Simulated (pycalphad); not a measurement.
All values are pycalphad results on the COST 507 light-alloy database (1999) (1 atm), not direct measurements. These are 1990s assessments: newer ones move some temperatures and phases. Amounts are mole fractions of atoms. Diffusion is slow at the low end, where real alloys seldom reach equilibrium.

**Question.** Give the equilibrium state of Ta-5.9Al (at.%) at 1175 K.

**Answer.** 
```
T = 1175.00 K, P = 101325 Pa, N = 1 mol of atoms
G = -71342 J/mol, H = 19404 J/mol, S = 77.23 J/(mol K)  (SER reference)
chemical potentials (J/mol): Ta -68186, Al -121681
phase             fraction      x(Ta)      x(Al)
BCC_A2              0.8458     0.9790     0.0210
SIGMA               0.1542     0.7326     0.2674
```

**Question.** Give the equilibrium state of Ta-5.9Al (at.%) at 2750 K.

**Answer.** bcc, fraction 0.901, with 3.9 Al at.%; liquid, fraction 0.099, with 24.4 Al at.%.

Database names, with the compositions (at.%) that they take in these runs: SIGMA: Ta 73 Al 27. BCC_A2 is bcc.
